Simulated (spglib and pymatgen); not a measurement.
An unreduced description of a crystal follows.

```yaml
crystal:
  lattice:
    - [1.05616, 9.71935, -5.16831]
    - [-4.46707, 1.95982, 2.77272]
    - [3.19325, -4.01988, 2.30852]
  atoms:
    - { symbol: Al, position: [0.74994, 0.68683, 0.22285] }
    - { symbol: Al, position: [0.74994, 0.03027, 0.90973] }
    - { symbol: Al, position: [0.24994, 0.51319, 0.22285] }
    - { symbol: Al, position: [0.24994, 0.85663, 0.90973] }
    - { symbol: In, position: [0.74469, 0.33840, 0.55579] }
    - { symbol: In, position: [0.24469, 0.19456, 0.55579] }
    - { symbol: N, position: [0.11411, 0.05232, 0.92407] }
    - { symbol: N, position: [0.11411, 0.42288, 0.66519] }
    - { symbol: N, position: [0.16507, 0.73495, 0.39655] }
    - { symbol: N, position: [0.61411, 0.84892, 0.92407] }
    - { symbol: N, position: [0.61411, 0.21948, 0.66519] }
    - { symbol: N, position: [0.66507, 0.63877, 0.39655] }
```

Problem. Determine the space group and list the independent atoms.

Solution. Orthorhombic, point group mm2, Pearson symbol oS24; the primitive cell holds 12 atoms. Sites, in one of the equivalent choices of origin:

Space group Cmc2₁ (No. 36); a = 9.7600 Å, b = 5.6110 Å, c = 5.1995 Å, α = β = γ = 90.00°

```csv
atom,site,symmetry,x,y,z
Al,8b,1,0.3283,0.3368,0.4916
In,4a,m..,0.0000,0.3219,0.4864
N,8b,1,0.1853,0.1483,0.3558
N,4a,m..,0.0000,0.7019,0.4068
```

The structure is the DFT-relaxed one (GGA, GGA+U or r2SCAN) of Materials Project entry mp-1246874. Analysis: spglib and pymatgen, 0.01 Å.
